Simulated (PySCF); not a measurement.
HfOCl₂, SMILES [O]=[Hf]([Cl])[Cl], multiplicity 1.

The structure is a stationary point at B3LYP-D3(BJ)/def2-SVP. The spin state was assumed, not searched. The def2 effective core potentials stand for the cores of Hf; spin–orbit coupling is left out.

Two levels are set side by side: PBE/def2-TZVPD (PySCF) and CAM-B3LYP/def2-TZVPD (PySCF). Same geometry, gas phase. Differences are taken from unrounded values.

| quantity | PBE |
|---|---|
| orbital gap (eV) | 3.02 |
| highest occupied level (eV) | -7.37 |
| lowest empty level (eV) | -4.35 |
| dipole moment (D) | 4.26 |
| mean polarisability (bohr³) | 71.6 |

Q: These are the PBE values. What does CAM-B3LYP give? (An estimate is asked for; the answer gives what the named calculation found.)

A: 
```
quantity                     CAM-B3LYP  PBE minus CAM-B3LYP
---------------------------  ---------  -------------------
orbital gap (eV)                  7.34                -4.31
highest occupied level (eV)     -10.19                 2.82
lowest empty level (eV)          -2.85                -1.49
dipole moment (D)                 4.65                -0.39
mean polarisability (bohr³)       66.7                  4.8
```

PBE's occupied levels lie high since its potential decays too fast outside the molecule; exact exchange lowers them and widens the gap. PBE's more diffuse valence density responds more strongly to a field. Differences between two approximate levels are no errors against the true value.

Rough cost on one machine, each run with all the roots and properties that it gave: CAM-B3LYP against PBE within a factor of 2.
